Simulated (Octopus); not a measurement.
# bromine (Br$_{2}$): effect of mixing

SMILES: BrBr
```xyz
2

Br     0.0000     0.0000     1.1412
Br     0.0000     0.0000    -1.1412
```
Charge 0, spin multiplicity 1.
The geometry was optimised with GFN2-xTB, not at the DFT level.

Level: LDA. Code: Octopus 16.4. Numerical set-up: grid spacing 0.22 Å, spheres of 4.5 Å around the atoms; PseudoDojo 0.4 LDA potentials. Spin-orbit coupling is left out. The settings in the first column are varied; the rest stays.

```tsv
mixing	SCF iterations	total energy (eV)	ε(HOMO) (eV)	rough cost
broyden 0.3, potential	16	-858.0682	-6.930	1
broyden 0.1, potential	29	-858.0682	-6.930	within a factor 2
broyden 0.7, potential	11	-858.0682	-6.930	within a factor 2
linear 0.1, potential	61	-858.0682	-6.930	×3
linear 0.3, potential	23	-858.0682	-6.930	within a factor 2
linear 0.7, potential	15	-858.0682	-6.930	within a factor 2
diis 0.3, potential	26	-858.0682	-6.930	within a factor 2
broyden 0.3, density	15	-858.0683	-6.930	within a factor 2
```

The converged totals agree within 0.14 meV. Counts are those of one run each; they can move with the start. Relative costs are rough core times on shared machines, given only between runs on one type of CPU.
